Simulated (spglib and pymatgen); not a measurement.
An unreduced description of a crystal follows.

```cif
data_EuRhSi3
_chemical_formula_sum 'Eu1 Rh1 Si3'
_space_group_name_H-M_alt 'P 1'
_space_group_IT_number 1
_cell_length_a 10.74447
_cell_length_b 10.74446
_cell_length_c 15.12345
_cell_angle_alpha 163.050
_cell_angle_beta 163.050
_cell_angle_gamma 32.177
loop_
_space_group_symop_operation_xyz
  'x, y, z'
loop_
_atom_site_label
_atom_site_type_symbol
_atom_site_fract_x
_atom_site_fract_y
_atom_site_fract_z
_atom_site_occupancy
Eu1 Eu 0.14562 0.55240 0.05015 1
Rh1 Rh 0.79766 0.20444 0.35423 1
Si1 Si 0.40637 0.31315 0.57165 1
Si2 Si 0.55708 0.96386 0.87307 1
Si3 Si 0.90637 0.81315 0.57165 1
```

### Question
Determine the space group and list the independent atoms.

### Answer
Tetragonal, point group 4mm, Pearson symbol tI10; the primitive cell holds 5 atoms. Sites, in one of the equivalent choices of origin:

Space group I4mm (No. 107); a = b = 4.211 Å, c = 9.885 Å, α = β = γ = 90.00°

```
atom  site  symmetry       x       y       z
----  ----  --------  ------  ------  ------
Eu      2a       4mm  0.0000  0.0000  0.0026
Si      2a       4mm  0.0000  0.0000  0.4141
Si      4b      2mm.  0.0000  0.5000  0.2633
Rh      2a       4mm  0.0000  0.0000  0.6546
```

Coordinates from mp-1068807 of the Materials Project (computed, not measured). By spglib and pymatgen, symprec 0.01 Å.
